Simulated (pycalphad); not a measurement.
Computed with pycalphad from the COST 507 light-alloy database (1999), at 1 atm. The database dates from 1999; later assessments differ in places, in temperatures and in the compounds included.

## Al-2.365Zn-3.789Sn (wt.%): equilibrium cooling sequence

```json
[
 {"T (°C)": "650.8", "phases above": "liquid", "phases below": "fcc + liquid"},
 {"T (°C)": "222.2", "phases above": "fcc + liquid", "phases below": "bct (Sn) + fcc + liquid"},
 {"T (°C)": "222.0", "phases above": "bct (Sn) + fcc + liquid", "phases below": "bct (Sn) + fcc"}
]
```

Changes were sought between steps of 20 K, so a narrower field can be missed.
